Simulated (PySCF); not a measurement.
A series of substituents X on one scaffold: benzene 1,4. All species are isolated molecules in the gas phase. One relaxed conformer stands for each flexible species; it need not be the lowest. Strings in code marks are SMILES.

The vertical ionisation energy (Delta-SCF) from two functionals at the same geometries (B3LYP-D3(BJ)/def2-SVP), both in PySCF: PBE-D3(BJ)/def2-SVP and B3LYP-D3(BJ)/def2-SVP. B3LYP has the VWN-RPA correlation part, as in Gaussian. Delta-SCF ions had no search for a lower state. 

```
species                                             PBE-D3(BJ)/def2-SVP (eV)  B3LYP-D3(BJ)/def2-SVP (eV)
--------------------------------------------------  ------------------------  --------------------------
X = fluoro (`Fc1ccc(F)cc1`)                                             8.92                        9.11
X = ethynyl                                                             8.08                        8.20
X = trifluoromethyl (`FC(F)(F)c1ccc(C(F)(F)F)cc1`)                      9.95                       10.15
X = hydroxy                                                             7.57                        7.74
```

Over these rows, drawn at random from the members with no instability flagged (it was tested for open shells, ions and some series alone), PBE minus B3LYP-D3(BJ): mean -0.17 eV, from -0.21 eV to -0.11 eV.
